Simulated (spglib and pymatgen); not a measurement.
## LaNd$_{3}$: one structure

```yaml
crystal:
  lattice:
    - [5.23801, 0.00000, 0.00000]
    - [0.00000, 5.23801, 0.00000]
    - [0.00000, 0.00000, 5.23801]
  atoms:
    - { symbol: La, position: [0.00000, 0.00000, 0.00000] }
    - { symbol: Nd, position: [0.00000, 0.50000, 0.50000] }
    - { symbol: Nd, position: [0.50000, 0.00000, 0.50000] }
    - { symbol: Nd, position: [0.50000, 0.50000, 0.00000] }
```

### Question
Convert this structure to an XYZ file.

### Answer

```xyz
4
Lattice="5.2380 0.0000 0.0000 0.0000 5.2380 0.0000 0.0000 0.0000 5.2380" Properties=species:S:1:pos:R:3 pbc="T T T"
La     0.0000     0.0000     0.0000
Nd     0.0000     2.6190     2.6190
Nd     2.6190     0.0000     2.6190
Nd     2.6190     2.6190     0.0000
```

Structure: Materials Project mp-1185074, relaxed with DFT. (spglib and pymatgen; tolerance 0.01 Å.)
